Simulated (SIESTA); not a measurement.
Worked example: self-consistent single point of GaN (P6_3mc, 4 atoms in the cell) in SIESTA.

Method of the run: GGA PBE, numerical atomic orbitals DZP, PseudoDojo PBE standard norm-conserving potentials (rewritten from UPF to PSML) (SIESTA).

The change in words: lattice scaled by 0.98. Reference geometry:
```
GaN
1.0
    3.12037     0.00000     0.00000
   -1.56018     2.70232     0.00000
    0.00000     0.00000     5.08072
Ga N
2 2
Direct
  0.66667   0.33333   0.49908
  0.33333   0.66667   0.99908
  0.66667   0.33333   0.87592
  0.33333   0.66667   0.37592
```

Reference input (self-consistent single point, DFT, GGA PBE, numerical atomic orbitals DZP, PseudoDojo PBE standard norm-conserving potentials (rewritten from UPF to PSML)): XC.functional = GGA; XC.authors = PBE; potentials = PseudoDojo PBE standard; PAO.BasisSize = DZP; PAO.EnergyShift = 0.01 Ry; MeshCutoff = 400 Ry; kgrid.MonkhorstPack = 10 10 5; OccupationFunction = FD; ElectronicTemperature = 10 K; MaxSCFIterations = 150; SCF.Mixer.Method = Broyden; SCF.Mixer.Weight = 0.1. This run's input differs from it in these lines:

```diff
@@ -12,5 +12,5 @@
 %block LatticeVectors
-     3.120368000    0.000000000    0.000000000
-    -1.560184000    2.702318000    0.000000000
-     0.000000000    0.000000000    5.080724000
+     3.057961000    0.000000000    0.000000000
+    -1.528980000    2.648272000    0.000000000
+     0.000000000    0.000000000    4.979110000
 %endblock LatticeVectors
@@ -18,6 +18,6 @@
 %block AtomicCoordinatesAndAtomicSpecies
-     2.948323412    1.702211938    4.791755355  1
-    -0.000002948    3.404428983    9.592343792  1
-     2.948323412    1.702211938    8.409862848  2
-    -0.000002948    3.404428983    3.609274411  2
+     2.889357599    1.668167926    4.695920700  1
+    -0.000002259    3.336340857    9.400497822  1
+     2.889357599    1.668167926    8.241666386  2
+    -0.000002259    3.336340857    3.537089264  2
 %endblock AtomicCoordinatesAndAtomicSpecies
```

Output, abridged:

```
        iscf     Eharris(eV)        E_KS(eV)     FreeEng(eV)     dDmax    Ef(eV) dHmax(eV)
   scf:    1    -4699.120351    -4719.898588    -4719.898588  1.069682 -4.327347  8.125324
   scf:    2    -4724.480614    -4722.302816    -4722.302816  0.053281 -4.005786  5.939504
   scf:    3    -4726.246717    -4725.177288    -4725.177288  0.124156 -3.191615  1.050571
   scf:    4    -4725.212831    -4725.196014    -4725.196014  0.027198 -3.248677  0.661366
   scf:    5    -4725.214316    -4725.206463    -4725.206463  0.031570 -3.290518  0.032316
   scf:    6    -4725.206585    -4725.206526    -4725.206526  0.001239 -3.289421  0.026556
   scf:    7    -4725.206705    -4725.206635    -4725.206635  0.002606 -3.284299  0.005512
   scf:    8    -4725.206641    -4725.206639    -4725.206639  0.000466 -3.283176  0.000464
   scf:    9    -4725.206639    -4725.206639    -4725.206639  0.000003 -3.283170  0.000465
SCF Convergence by DM+H criterion
max |DM_out - DM_in|         :     0.0000034061
max |H_out - H_in|      (eV) :     0.0004652395
SCF cycle converged after 9 iterations

Using DM_out to compute the final energy and forces

siesta: E_KS(eV) =            -4725.2066

siesta: E_KS - E_eggbox =     -4725.2066

siesta: Atomic forces (eV/Ang):
     1   -0.000850    0.000491    0.050760
     2    0.000850   -0.000491    0.050760
     3   -0.000798    0.000462   -0.052917
     4    0.000798   -0.000462   -0.052917
   Tot   -0.000000    0.000000   -0.004314
   Max    0.052917
   Res    0.029940    sqrt( Sum f_i^2 / 3N )
   Max    0.052917    constrained

Stress tensor Voigt[x,y,z,yz,xz,xy] (kbar):     -407.73     -407.18     -417.32        0.00        0.00        0.47
(Free)E + p*V (eV/cell)    -4714.8694
   [... lines left out ...]
siesta: FreeEng =     -4725.206639
   [... lines left out ...]
siesta:    -0.254482    0.000294   -0.000000
siesta:     0.000294   -0.254143    0.000000
siesta:     0.000000    0.000000   -0.260471

siesta: Cell volume =         40.322389 Ang**3

siesta: Pressure (static):
siesta:                Solid            Molecule  Units
siesta:           0.00279217          0.00278675  Ry/Bohr**3
siesta:           0.25636543          0.25586764  eV/Ang**3
siesta:         410.74270344        409.94515538  kBar
```

The run converged in 9 iterations. Against the reference run the free energy goes up by 122 meV/atom, the pressure goes from 22.92 to 41.07 GPa, the largest force goes from 0.032 to 0.053 eV/Å and the gap on the mesh goes from 2.422 to 2.849 eV.

The starting cell comes from a database of computed structures (which also holds hypothetical and non-ambient phases and stackings), without a prior relaxation at this level. Its lattice was rescaled by a random factor within 2.5 % of one. For this run, on top of that: lattice scaled by 0.98. Values carry the incompleteness of an atom-centred basis. With a pressure of about 41 GPa the cell is away from its equilibrium volume at this level.

Cost on one core of a shared machine: roughly 2 min.
